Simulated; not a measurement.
DFT, PBE, plane waves, the program's default PAW files: K3P, supercell, atoms displaced (from the phase in space group 194, mp-7897) (P4K12), 16 atoms. Basis and mesh were picked for this test and aren't claimed converged.

- cell = 11.35, 5.67, 10.02 Å; 90, 90, 120°
- distance to the nearest atom = 3.20 to 3.37 Å
- task = single point
- k mesh = 2×4×2
- hamiltonian.xc = pbe
- kind of files = paw
- scf.occupations.method = fermi_dirac
- scf.occupations.width = 0.05 eV
- scf.initial_density.chi_scale = 0.1
- output.forces = true
- binding of workers (--pin) = off
- k-point pools (--kpoint-pools) = 1
- memory maximum (--max-ram) = 8GiB
- accuracy = medium (default)
- basis.precision = auto (default)
- basis.xc_grid = 2 (default)
- scf.eigensolver.kind = auto (default)
- scf.convergence.dr2_threshold = 5.58854e-07 (default)
- scf.lower_state_search = light (default)
- k-points after symmetry = 12
- bands at the start = 80
- electrons = 128
- plane waves at Γ = 10939
- cutoff (eV) = 420
- FFT grid = 80×40×72
- symmetry operations = 1

Settings of this run: scf.mixing.algorithm = anderson, scf.mixing.preconditioner = auto, scf.mixing.ndim = 1, scf.algorithm = auto; 4 threads.

```tsv
iteration	dr2 (eV)	Hψ
1	5.65e0	5194
2	9.33e-1	1339
3	3.50e-1	921
4	1.30e-1	969
5	5.22e-2	884
6	2.12e-2	848
7	9.05e-3	843
8	3.95e-3	865
9	1.78e-3	852
10	8.24e-4	868
11	3.90e-4	859
12	1.88e-4	978
13	9.18e-5	876
14	4.55e-5	890
15	2.28e-5	910
16	1.15e-5	901
17	5.85e-6	922
18	2.99e-6	886
19	1.54e-6	904
20	7.93e-7	902
21	4.08e-7	2403
```

It converged after 21 SCF iterations (all cycles of the run, searches included).

**Question.** The cycle is slow. Which setting should be changed?

**Answer.** This is not unique; one that fits is scf.mixing.ndim = not set (10 SCF iterations (all cycles of the run, searches included)) or scf.mixing.ndim = 4 (10 SCF iterations (all cycles of the run, searches included)) or scf.mixing.ndim = 16 (10 SCF iterations (all cycles of the run, searches included)), all else kept. The first change moves the result by: energy under 0.001 meV/atom, forces (largest component) 0.019 meV/Å. Counts are of single runs.

Keys are those of the program.
